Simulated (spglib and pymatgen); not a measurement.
Simulated powder pattern, Fe Kα, λ = 1.93735 Å (kinematic, ideal powder, no thermal factors, no anomalous dispersion; the 14 strongest lines at most, above 1 %, up to 2θ = 90°):

```json
[
 {"2θ (°)": "17.68", "I/Imax (%)": "74"},
 {"2θ (°)": "30.87", "I/Imax (%)": "54"},
 {"2θ (°)": "40.74", "I/Imax (%)": "100"},
 {"2θ (°)": "42.35", "I/Imax (%)": "41"},
 {"2θ (°)": "47.98", "I/Imax (%)": "19"},
 {"2θ (°)": "49.87", "I/Imax (%)": "9.3"},
 {"2θ (°)": "53.32", "I/Imax (%)": "62"},
 {"2θ (°)": "54.91", "I/Imax (%)": "12"},
 {"2θ (°)": "62.90", "I/Imax (%)": "21"},
 {"2θ (°)": "64.33", "I/Imax (%)": "40"},
 {"2θ (°)": "70.73", "I/Imax (%)": "21"},
 {"2θ (°)": "79.00", "I/Imax (%)": "15"},
 {"2θ (°)": "80.08", "I/Imax (%)": "15"},
 {"2θ (°)": "88.25", "I/Imax (%)": "17"}
]
```

Q: Which structure gives this pattern?
A) Ta4GaSe8, F-43m (No. 216), a = b = c = 10.4494 Å, α = β = γ = 90.00°
B) BaTaSe3, P6₃/mmc (No. 194), a = b = 7.2784 Å, c = 5.9259 Å, α = β = 90.00°, γ = 120.00°
C) Ta4MoSe10, Cm (No. 8), a = 19.3219 Å, b = 3.4444 Å, c = 10.4149 Å, α = γ = 90.00°, β = 95.70°
D) BaTaS3, P6₃/mmc (No. 194), a = b = 6.9458 Å, c = 5.7067 Å, α = β = 90.00°, γ = 120.00°

A: B, BaTaSe3, P6₃/mmc (No. 194), a = b = 7.2784 Å, c = 5.9259 Å, α = β = 90.00°, γ = 120.00°

Other candidates: Ta4GaSe8, DFT-relaxed, Materials Project mp-3663; BaTaS3, DFT-relaxed, Materials Project mp-4001; Ta4MoSe10, DFT-relaxed, Materials Project mp-1218047.

Structure: Materials Project mp-1078588, relaxed with DFT. Worked out with spglib and pymatgen to 0.01 Å.
